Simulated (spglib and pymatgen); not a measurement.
## BaAl9Fe2 structure problem

```
BaAl9Fe2
1.0
    7.94126     0.00000     0.00000
   -3.97063     6.87733     0.00000
    0.00000     0.00000     3.95049
Ba Al Fe
1 9 2
Cartesian
  0.00000   0.00000   0.00000
  3.97063   0.00000   0.00000
  1.98532   3.43867   0.00000
 -1.98532   3.43867   0.00000
  0.00000   3.00326   1.97524
  3.97063   3.87407   1.97524
  5.34036   1.50163   1.97524
 -1.36973   5.37570   1.97524
  1.36973   5.37570   1.97524
  2.60090   1.50163   1.97524
  3.97063   2.29244   0.00000
  0.00000   4.58489   0.00000
```

Task: Determine the space group and list the independent atoms.

Result: Hexagonal, point group 6/mmm, Pearson symbol hP12; the primitive cell holds 12 atoms. Sites, in one of the equivalent choices of origin:

Space group P6/mmm (No. 191); a = b = 7.9413 Å, c = 3.9505 Å, α = β = 90.00°, γ = 120.00°

| atom | site | symmetry | x | y | z |
|---|---|---|---|---|---|
| Ba | 1a | 6/mmm | 0.0000 | 0.0000 | 0.0000 |
| Al | 3f | mmm | 0.0000 | 0.5000 | 0.0000 |
| Al | 6m | mm2 | 0.2183 | 0.4367 | 0.5000 |
| Fe | 2c | -6m2 | 0.3333 | 0.6667 | 0.0000 |

Coordinates from mp-16483 of the Materials Project (computed, not measured). Analysis: spglib and pymatgen, 0.01 Å.
